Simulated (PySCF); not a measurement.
PySCF input for Zr(OH)4 (H₄O₄Zr), SMILES [OH][Zr]([OH])([OH])[OH], multiplicity 1, TDDFT-PBE/def2-SVPD. Geometry optimised at PBE0-D3(BJ)/def2-SVP. The multiplicity is an assumed one; no other spin state was optimised. The isomer is the one that the SMILES or the coordinates give; other isomers of the formula were not compared. The def2 effective core potentials stand for the cores of Zr; spin–orbit coupling is left out. Other conformers were not sampled.

```python
import numpy as np
from pyscf import gto, scf, dft, tdscf

mol = gto.M(
    atom='''
    Zr   -0.00000000    0.00000000    0.00000000
    O     1.11247341    1.11247341   -1.11247341
    H     1.66338276    1.66338276   -1.66338276
    O    -1.11247341    1.11247341    1.11247341
    H    -1.66338276    1.66338276    1.66338276
    O    -1.11247341   -1.11247342   -1.11247342
    H    -1.66338276   -1.66338276   -1.66338276
    O     1.11247341   -1.11247341    1.11247341
    H     1.66338276   -1.66338276    1.66338277
    ''',
    basis='def2-SVPD',
    ecp={'Zr': 'def2-svp'},
    charge=0,
    spin=0,
    symmetry=True,
    max_memory=1600,
    verbose=4,
)
mf = dft.RKS(mol, xc='pbe').density_fit(auxbasis='def2-universal-jkfit')
mf.grids.level = 3
mf.conv_tol = 1e-9
mf.max_cycle = 100
mf.kernel()
mf.grids = dft.Grids(mol).set(level=1).build(with_non0tab=True)  # coarser grid for the response kernel
td = tdscf.TDDFT(mf)
td.singlet = True
td.nstates = 10
td.conv_tol = 1e-4
td.positive_eig_threshold = 1e-6
td.kernel(x0=td.get_init_guess(mf, 15))
td.analyze()
tt = tdscf.TDA(mf)
tt.singlet = False
tt.nstates = 4
tt.conv_tol = 1e-4
tt.positive_eig_threshold = 1e-6
tt.kernel(x0=tt.get_init_guess(mf, 9))
tt.analyze(verbose=3)
```

Output:

```
PySCF version 2.14.0

[INPUT] verbose = 4
[INPUT] num. atoms = 9
[INPUT] num. electrons = 48
[INPUT] charge = 0
[INPUT] spin (= nelec alpha-beta = 2S) = 0
[INPUT] symmetry True subgroup None
[INPUT] Mole.unit = angstrom
[INPUT] Symbol           X                Y                Z      unit          X                Y                Z       unit  Magmom
[INPUT]  1 Zr     0.000000000000   0.000000000000   0.000000000000 AA    0.000000000000   0.000000000000   0.000000000000 Bohr   0.0
[INPUT]  2 O      1.112473410000   1.112473410000  -1.112473410000 AA    2.102270065761   2.102270065761  -2.102270065761 Bohr   0.0
[INPUT]  3 H      1.663382760000   1.663382760000  -1.663382760000 AA    3.143337856723   3.143337856723  -3.143337856723 Bohr   0.0
[INPUT]  4 O     -1.112473410000   1.112473410000   1.112473410000 AA   -2.102270065761   2.102270065761   2.102270065761 Bohr   0.0
[INPUT]  5 H     -1.663382760000   1.663382760000   1.663382760000 AA   -3.143337856723   3.143337856723   3.143337856723 Bohr   0.0
[INPUT]  6 O     -1.112473410000  -1.112473420000  -1.112473420000 AA   -2.102270065761  -2.102270084658  -2.102270084658 Bohr   0.0
[INPUT]  7 H     -1.663382760000  -1.663382760000  -1.663382760000 AA   -3.143337856723  -3.143337856723  -3.143337856723 Bohr   0.0
[INPUT]  8 O      1.112473410000  -1.112473410000   1.112473410000 AA    2.102270065761  -2.102270065761   2.102270065761 Bohr   0.0
[INPUT]  9 H      1.663382760000  -1.663382760000   1.663382770000 AA    3.143337856723  -3.143337856723   3.143337875620 Bohr   0.0

nuclear repulsion = 210.091406328691
point group symmetry = Td, use subgroup D2
symmetry origin: [ 0.00000000e+00 -1.98918538e-09 -1.74053721e-09]
symmetry axis x: [ 1.00000000e+00 -2.50493676e-10 -2.50493292e-10]
symmetry axis y: [2.50493677e-10 1.00000000e+00 2.50493677e-10]
symmetry axis z: [ 2.50493292e-10 -2.50493677e-10  1.00000000e+00]
num. orbitals of irrep A = 41
num. orbitals of irrep B1 = 39
num. orbitals of irrep B2 = 39
num. orbitals of irrep B3 = 39
number of shells = 64
number of NR pGTOs = 232
number of NR cGTOs = 158
basis = def2-SVPD
ecp = {'Zr': 'def2-svp'}


[settings echo left out]
init E= -343.994382091786
HOMO (B3) = -0.613201409343131  LUMO (A) = -0.437321105291349  gap/eV = 4.78595
cycle= 1 E= -349.432372767086  delta_E= -5.44  |g|= 1.64  |ddm|= 6.83
HOMO (B3) = -0.0489242049413079  LUMO (A) = 0.0178322742737933  gap/eV = 1.81654
cycle= 2 E= -347.695439850244  delta_E= 1.74  |g|= 3.29  |ddm|=  4.9
HOMO (B3) = -0.288920143601501  LUMO (A) = -0.0318468643434642  gap/eV = 6.99532
cycle= 3 E= -350.049894822251  delta_E= -2.35  |g|= 0.536  |ddm|= 4.66
HOMO (B3) = -0.253610990670657  LUMO (A) = -0.0348993592028427  gap/eV = 5.95145
cycle= 4 E= -350.072387276018  delta_E= -0.0225  |g|= 0.455  |ddm|= 1.39
HOMO (B3) = -0.253634821865145  LUMO (A) = -0.0268705412520803  gap/eV = 6.17057
cycle= 5 E= -350.117871893955  delta_E= -0.0455  |g|= 0.0204  |ddm|= 0.442
HOMO (B3) = -0.255841626896761  LUMO (A) = -0.0279458869660378  gap/eV = 6.20136
cycle= 6 E= -350.117956879399  delta_E= -8.5e-05  |g|= 0.00432  |ddm|= 0.0624
HOMO (B3) = -0.256232839227552  LUMO (A) = -0.0281027312334648  gap/eV = 6.20774
cycle= 7 E= -350.11796050132  delta_E= -3.62e-06  |g|= 0.000605  |ddm|= 0.00598
HOMO (B3) = -0.256228441195603  LUMO (A) = -0.0280968272023431  gap/eV = 6.20778
cycle= 8 E= -350.117960601962  delta_E= -1.01e-07  |g|= 1.62e-05  |ddm|= 0.000914
HOMO (B3) = -0.256227509069651  LUMO (A) = -0.0280965890462482  gap/eV = 6.20776
cycle= 9 E= -350.11796060204  delta_E= -7.8e-11  |g|= 2.57e-06  |ddm|= 3.66e-05
HOMO (B3) = -0.25622758669059  LUMO (A) = -0.0280967173654789  gap/eV = 6.20776
Extra cycle  E= -350.117960602033  delta_E= 6.82e-12  |g|= 5.56e-06  |ddm|= 1.41e-05
converged SCF energy = -350.117960602033
tot grids = 38816
Overwritten attributes  positive_eig_threshold  of <class 'pyscf.tdscf.rks.CasidaTDDFT'>


******** <class 'pyscf.tdscf.rks.CasidaTDDFT'> for <class 'pyscf.df.df_jk.DFSymAdaptedRKS'> ********
nstates = 10 singlet
deg_eia_thresh = 1.000e-03
wfnsym = None
conv_tol = 0.0001
eigh lindep = 1e-12
eigh level_shift = 0
eigh max_cycle = 100


Excitation energies (eV)
[6.22527168 6.22527168 6.22527168 6.78324671 6.78324671 6.78324671
 6.84060216 6.84060216 6.84060216 6.85474802]

** Singlet excitation energies and oscillator strengths **
Excited State   1:   B3      6.22527 eV    199.16 nm  f=0.0000
      24 -> 25       -0.70653
Excited State   2:   B2      6.22527 eV    199.16 nm  f=0.0000
      23 -> 25       -0.70653
Excited State   3:   B1      6.22527 eV    199.16 nm  f=0.0000
      22 -> 25        0.70653
Excited State   4:  ???      6.78325 eV    182.78 nm  f=0.0223
      19 -> 25        0.66638
      23 -> 30       -0.15211
      24 -> 29       -0.15211
Excited State   5:  ???      6.78325 eV    182.78 nm  f=0.0223
      21 -> 25       -0.66638
      22 -> 29       -0.15211
      23 -> 28       -0.15211
Excited State   6:   B2      6.78325 eV    182.78 nm  f=0.0223
      20 -> 25        0.66638
      22 -> 30       -0.15211
      24 -> 28        0.15211
Excited State   7:  ???      6.84060 eV    181.25 nm  f=0.0000
      22 -> 29       -0.14979
      23 -> 28        0.14979
      24 -> 26        0.67201
Excited State   8:  ???      6.84060 eV    181.25 nm  f=0.0000
      22 -> 30       -0.14979
      23 -> 26        0.36683
      23 -> 27        0.56419
      24 -> 28       -0.14979
Excited State   9:  ???      6.84060 eV    181.25 nm  f=0.0000
      22 -> 26        0.30519
      22 -> 27       -0.59978
      23 -> 30       -0.14979
      24 -> 29        0.14979
Excited State  10:    A      6.85475 eV    180.87 nm  f=0.0000
      22 -> 28       -0.40824
      23 -> 29        0.40824
      24 -> 30       -0.40824

** Transition electric dipole moments (AU) **
state          X           Y           Z        Dip. S.      Osc.
  1         0.0000      0.0000      0.0000      0.0000      0.0000
  2        -0.0000     -0.0000      0.0000      0.0000      0.0000
  3         0.0000      0.0000      0.0000      0.0000      0.0000
  4        -0.0000     -0.0000      0.3662      0.1341      0.0223
  5        -0.3662     -0.0000      0.0000      0.1341      0.0223
  6         0.0000      0.3662     -0.0000      0.1341      0.0223
  7        -0.0000     -0.0000     -0.0000      0.0000      0.0000
  8         0.0000      0.0000     -0.0000      0.0000      0.0000
  9         0.0000     -0.0000      0.0000      0.0000      0.0000
 10         0.0000     -0.0000      0.0000      0.0000      0.0000

WARN: ECP detected. Skipping calculation of transition velocity and magnetic dipole moments, which have not yet been implemented.

Overwritten attributes  positive_eig_threshold  of <class 'pyscf.tdscf.rks.TDA'>


******** <class 'pyscf.tdscf.rks.TDA'> for <class 'pyscf.df.df_jk.DFSymAdaptedRKS'> ********
nstates = 4 triplet
deg_eia_thresh = 1.000e-03
wfnsym = None
conv_tol = 0.0001
eigh lindep = 1e-12
eigh level_shift = 0
eigh max_cycle = 100


Excitation energies (eV)
[6.14088432 6.14088432 6.14088433 6.56732286]

** Triplet excitation energies and oscillator strengths **
Excited State   1:   B3      6.14088 eV    201.90 nm  f=0.0000
Excited State   2:   B1      6.14088 eV    201.90 nm  f=0.0000
Excited State   3:   B2      6.14088 eV    201.90 nm  f=0.0000
Excited State   4:   B1      6.56732 eV    188.79 nm  f=0.0000
```

The run converged.
